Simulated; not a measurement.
Input file for the program: U-CCSD(T)/cc-pVDZ on CHF3 (SMILES FC(F)F), a point of a bond scan (R = 4.289 Å).

Input for the program:
```yaml
crystal:
  periodic: [false, false, false]
  atoms:
    - {symbol: F, position_ang: [3.55020438, -1.93340149, -1.07231943]}
    - {symbol: C, position_ang: [0.00642121, 0.02741019, 0.33826931]}
    - {symbol: F, position_ang: [-1.05857462, -0.68586080, -0.05315646]}
    - {symbol: F, position_ang: [-0.06256475, 1.24010295, -0.22812539]}
    - {symbol: H, position_ang: [0.02704591, 0.11545069, 1.42477780]}
basis:
  gaussian:
    orbitals: cc-pVDZ
correlation: {method: ccsd_t, electrons: outside_noble_gas}
scf: {omitted_lower_state_checks: [cluster_reference]}
magnetization: {spin_polarized: true, initial_magnetization: 0}
```

The head of its log:

```
WARN dft: RAYON_NUM_THREADS=1 ignored (pool sized by the plan → 1); use --threads N
Functional definition: HF
these checks for a lower state are left out or cut short: cluster_reference
integrals: 0.04 GiB planned
561 factors; integrals over basis functions are off by at most 1.0e-3 eV
mean field: 0.14 GiB planned
mean field evaluation 1: about -9147.3935 eV, gradient 3.9e1 eV
mean field evaluation 2: about -9147.3962 eV, gradient 3.9e1 eV
mean field evaluation 4: about -9151.6685 eV, gradient 2.1e1 eV
mean field evaluation 8: about -9153.8450 eV, gradient 5.4e0 eV
mean field evaluation 16: about -9154.0273 eV, gradient 3.1e-3 eV
mean field evaluation 32: about -9160.7146 eV, gradient 7.5e-5 eV
mean field evaluation 64: about -9159.6120 eV, gradient 1.6e1 eV
mean field evaluation 96: about -9157.3433 eV, gradient 2.0e1 eV
mean field evaluation 128: about -9160.7146 eV, gradient 4.7e-4 eV
mean field evaluation 160: about -9160.7138 eV, gradient 4.0e-3 eV
mean field evaluation 192: about -9151.3061 eV, gradient 1.5e0 eV
mean field evaluation 224: about -9154.0177 eV, gradient 1.2e0 eV
mean field evaluation 256: about -9160.7107 eV, gradient 4.2e-2 eV
mean field -9160.71455427 eV, -336.6500505140 hartree, gradient 1.1e-11 eV, S^2 1.006965; 12 other end points of the search recorded, 0 dependent functions left out
4 core orbitals not correlated
reference -9160.71455427 eV, -336.6500505140 hartree; 13, 13 occupied and 44, 44 virtual orbitals, 561 factors
```

Q: Give the final energy of this run.

A: -337.3118 hartree (reference determinant -336.6501, T1 diagnostic 0.014). Its determinant has ⟨S²⟩ = 1.01, a mixture of spin states.
